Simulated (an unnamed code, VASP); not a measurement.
# BP in two plane-wave programs, part 2 of 2

One calculation is typed for both programs; each brings its own data sets and cutoff. How far apart do they land? The cell is taken from a series of VASP runs on this material, whose earlier steps may have relaxed, scaled or displaced it; both programs get it as it stands.

VASP 6.6.1 and the unnamed code.

So far. Step 4 (Comparison): The walks stopped with 0.00 GPa left in the unnamed code and 0.01 GPa in VASP; each walk ends within a tolerance, so the volume difference is uncertain by about these residues over the bulk modulus, most in soft cells.

## (5) VASP: zone-centre phonons, r2SCAN

Level of this step: r2SCAN; plane waves and PAW (P, B) (VASP).

Second derivatives magnify differences that forces hide, and they need a tight electronic threshold. The cell compared in this pair holds 23.28 Å³, against 23.36 Å³ for the pair before.

File INCAR:

```
SYSTEM = BP
PREC = Accurate
ENCUT = 450
EDIFF = 1E-08
NELM = 100
ISMEAR = 0
SIGMA = 0.03
LREAL = .FALSE.
ALGO = Normal
METAGGA = R2SCAN
LASPH = .TRUE.
NBANDS = 10
LORBIT = 11
LWAVE = .FALSE.
LCHARG = .FALSE.
KPAR = 4
IBRION = 6
NFREE = 2
POTIM = 0.015
NSW = 1
ISIF = 2
```

File POSCAR:

```
BP
1.0
    0.0000000000      2.2661664174      2.2661664174
    2.2661664174      0.0000000000      2.2661664174
    2.2661664174      2.2661664174      0.0000000000
P B
1 1
Direct
    0.7500000000      0.7500000000      0.7500000000
    0.0000000000      0.0000000000      0.0000000000
```

File KPOINTS:

```
Automatic mesh
0
Gamma
12 12 12
0 0 0
```

PAW data sets: P and B (PBE family, release 64).

On the command line:

```bash
$ mpirun -np 4 vasp_std
```

Numbers of over 12 decimals in the logs are rounded to 6 here.

Log:

```text
[banner, memory and clock lines left out]
running    4 mpi-ranks, on    1 nodes
[...]
[... a notice as in an earlier step ...]

 LDA part: xc-table for (None), standard interpolation
 POSCAR, INCAR and KPOINTS ok, starting setup
[...]
entering main loop
       N       E                     dE             d eps       ncg     rms          rms(c)
DAV:   1     0.286273579753E+01    0.28627E+01   -0.38391E+03  1440   0.663E+02
DAV:   2    -0.187255393253E+02   -0.21588E+02   -0.20639E+02  2124   0.108E+02
DAV:   3    -0.191777438791E+02   -0.45220E+00   -0.45158E+00  1776   0.148E+01
DAV:   4    -0.191792551874E+02   -0.15113E-02   -0.15111E-02  1802   0.994E-01
[...]
DAV:  14    -0.173103353612E+02    0.24560E-07   -0.32219E-09   828   0.396E-04    0.114E-04
DAV:  15    -0.173103353475E+02    0.13753E-07   -0.25208E-10   786   0.122E-04    0.179E-04
DAV:  16    -0.173103353530E+02   -0.54861E-08   -0.31335E-11   778   0.433E-05
   1 F= -.17310335E+02 E0= -.17310335E+02  d E =-.186942E-19
[... from here on, the cycles between the ionic steps are left out ...]
   2 F= -.17308106E+02 E0= -.17308106E+02  d E =-.329958E-19
   3 F= -.17308106E+02 E0= -.17308106E+02  d E =-.331178E-19
   4 F= -.17308106E+02 E0= -.17308106E+02  d E =-.331204E-19
   5 F= -.17308106E+02 E0= -.17308106E+02  d E =-.330664E-19
 Finite differences progress:
  Degree of freedom:   2/  2
  Displacement:        2/  2
  Total:               4/  4
```

OUTCAR, selected parts (step 5):

```text
  Total        0.0015237      0.0053716      0.0053716      0.0000000      0.1040760      0.0000000
  in kB        0.1048821      0.3697530      0.3697530      0.0000000      7.1640057      0.0000000
  external PRESSURE =       0.2814627 kB  Pullay stress =       0.0000000 kB

 POSITION                                       TOTAL-FORCE (eV/Angst)
 -----------------------------------------------------------------------------------
      3.39925      3.39925      3.39925        -0.297182     -0.000000     -0.000000
     -0.01500      0.00000      0.00000         0.297182      0.000000      0.000000
 -----------------------------------------------------------------------------------
    total drift:                                0.000020     -0.000000     -0.000000

  FREE ENERGIE OF THE ION-ELECTRON SYSTEM (eV)
  ---------------------------------------------------
  free  energy   TOTEN  =       -17.3081061978 eV

  energy  without entropy=      -17.3081061978  energy(sigma->0) =      -17.30810620

[... 2 parts as in an earlier step ...]

[... 1 further part left out ...]
[key lines of the parts left out:]
E-fermi :   7.7310
```

## (6) the unnamed code: zone-centre phonons, r2SCAN

The same cell, functional, mesh and smearing now go to the unnamed code, which takes its cutoff from its data sets.

The cell is taken from a series of VASP runs on this material, whose earlier steps may have relaxed, scaled or displaced it; both programs get it as it stands.

File input.yaml:

```yaml
crystal:
  lattice:
    - [0.0, 2.2661664174, 2.2661664174]
    - [2.2661664174, 0.0, 2.2661664174]
    - [2.2661664174, 2.2661664174, 0.0]
  atoms:
    - { symbol: P, position: [0.75, 0.75, 0.75] }
    - { symbol: B, position: [0.0, 0.0, 0.0] }
hamiltonian:
  xc: r2scan
  pseudopotentials: { kind: paw }
kpoints:
  mp_grid: { grid: [12, 12, 12] }
scf:
  occupations: { method: gaussian, width: 0.03 }
phonons:
  method: dfpt
  qpoints: [[0, 0, 0]]
```

On the command line:

```bash
$ dft run input.yaml --threads 4 --pin off --max-ram 9216MiB --backend cpu --events-out ev --progress --plain --runs-dir out
```

Log:

```text
[...]
Crystal: 2 atoms, lattice volume = 23.276 Å³
Basis set: ecut = 500 eV, 609 PW (Γ), exchange–correlation on 120×120×120 points (125 copies of the dense FFT grid, shifted against one another)
Bands: 8, of which v1, the nominal top of the filled ones, is band 4 counted from 1 (3 counted from 0)
Symmetry: 24 space group operations
k-points: 280 of 1728 (irreducible under 4 space group operations, time reversal used)
[...]
ASR residual per site (eV/Å²): 1.87e-4 3.14e-4
  Γ frequencies (cm⁻¹): 0.00 0.00 0.00 820.69 820.69 820.69
  non-analytic LO–TO correction: not included (Born effective charges unavailable; polar crystals: no LO–TO splitting at Γ)
--- Phonons (arbitrary-q DFPT): 1 explicit q-point ---
  q = [0, 0, 0] (of the zone-centre solve; hermiticity 9.48e-8, symmetrization 8.54e-16): -0.00 0.00 0.00 820.69 820.69 820.69
  sum rule: each row above includes the acoustic sum rule's correction from the zone centre's row sums; it moved no ω² by more than (2.81 cm⁻¹)²
[key lines of the parts left out:]
SCF converged after 9 iterations
Free energy (F): -916.687294 eV
Fermi energy:    9.988862 eV
```

The job ended after 11 s (4 threads of Arm Neoverse V2, shared host; peak memory 0.79 GiB).

## (7) Differences

What differs besides the data sets and the points named for the pairs above, as far as they apply: VASP uses finite displacements, the unnamed code perturbation theory. Total energies have different zeros and are not compared.

Both answers:

| quantity | unnamed code | VASP | difference |
| --- | --- | --- | --- |
| optical mode 1 to 3 (cm⁻¹) | 820.7 | 819.9 | +0.09 % |

Modes are paired by rising frequency and degeneracy, not by their patterns, so a pair may still set unlike modes beside each other.

## (8) Summary of results

| Item | Value |
| --- | --- |
| difference in volume (relaxation of cell and atoms, r2SCAN) | 0.28 % |
| r.m.s. difference of the optical zone-centre modes, each program's sorted by frequency (zone-centre phonons, r2SCAN) | 0.74 cm⁻¹ |

In words: The difference in volume is 0.28 % (relaxation of cell and atoms, r2SCAN), within the 1.2 % picked in this series as the mark of a large difference, as far as the stopping tolerances let one tell. How closely two codes agree says nothing of how well the functional describes the real material.

[Lines on the potential files, build, host, timing and source positions are cut from VASP's logs without a mark.]

[Logs are printed without paths, hosts, clocks, repeated set-up lines and the standing remarks that a program may print on its own settings, such as how far it seeks lower states.]

[Hosts, paths, dates, database ids (printed as entryN), source tags and the programs' standing remarks are cut or masked in the printed files.]
